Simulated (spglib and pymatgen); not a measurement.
Space group Fddd, origin choice 1 (No. 70); a = 11.1982 Å, b = 12.9852 Å, c = 16.3534 Å, α = β = γ = 90.00°

```csv
atom,site,symmetry,x,y,z
Cs,16e,2..,0.3072,0.0000,0.0000
Mo,16f,.2.,0.0000,0.2164,0.0000
P,16g,..2,0.0000,0.0000,0.1302
O,32h,1,0.3083,0.1645,0.1710
O,32h,1,0.0948,0.0514,0.1879
O,32h,1,0.0627,0.1982,0.5694
```

Question: Decompose the zone-centre vibrations into irreducible representations and say which are IR or Raman active.

Answer: Point group mmm, 36 atoms in the primitive cell, 108 modes. Γ = 12Ag + 14B1g + 14B2g + 14B3g + 12Au + 14B1u + 14B2u + 14B3u. Acoustic: B1u + B2u + B3u. IR active: 13B1u + 13B2u + 13B3u. Raman active: 12Ag + 14B1g + 14B2g + 14B3g. Silent: 12Au. (Labels as in phonopy's character tables, standard setting.)

Coordinates from mp-18527 of the Materials Project (computed, not measured). By spglib and pymatgen, symprec 0.01 Å.
